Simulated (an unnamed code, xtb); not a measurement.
One start relaxed at several levels (xtb for GFN2-xTB, else the unnamed code in def2-TZVP; the unnamed code runs restricted): [Al(Me)2(NH3)]+, start shape: T-shaped, trans C/N.

```xyz
13

Al     0.0275    -0.5324     0.4498
C     -0.0761     0.9118    -0.8758
H      0.8734     1.4537    -0.9735
H     -0.8395     1.6527    -0.6137
H     -0.3341     0.5373    -1.8761
C     -0.5794    -1.8189    -0.9043
H      0.1793    -1.9968    -1.6788
H     -1.4862    -1.4804    -1.4152
H     -0.8249    -2.7940    -0.4628
N      0.6698     0.8292     1.8830
H      1.4810     0.4776     2.3974
H     -0.0456     1.0326     2.5863
H      0.9551     1.7273     1.4836
```
Charge +1, spin multiplicity 1.

Bonds are judged by distance (1.2 times the sum of covalent radii, 1.32 for bridging hydrogen, 1.5 where pieces are held stiffly; atoms across a flat four-ring of two O, N, S or halogen bridges, and doubly bridged s-block atoms, are not joined).

```tsv
level	first stationary point	lowering from it (kcal/mol)	final structure	point group	Al–C bonds (Å)	Al–N bonds (Å)	C–H bonds (Å)	lowest mode (cm⁻¹)	rough cost (core-s, shared machine)
GFN2-xTB	minimum	0.0	same bonds, T-shaped, trans C/C	C1	1.964 to 1.965	2.077	1.096 to 1.099	38	-
PBE	minimum	0.0	same bonds, planar with angles of 108°, 109° and 143°	C1	1.930 to 1.931	2.040	1.099 to 1.102	28	300
B3LYP (VWN5)	very flat minimum (lowest mode 18 cm⁻¹; its symmetry is not resolved)	0.0	?	C1	?	?	?	18	600
```

Q: Estimate the withheld B3LYP (VWN5) entries.

A: 
- B3LYP (VWN5), final structure: same bonds, planar with angles of 109°, 109° and 142°
- B3LYP (VWN5), Al–C bonds (Å): 1.926
- B3LYP (VWN5), Al–N bonds (Å): 2.030
- B3LYP (VWN5), C–H bonds (Å): 1.092 to 1.095
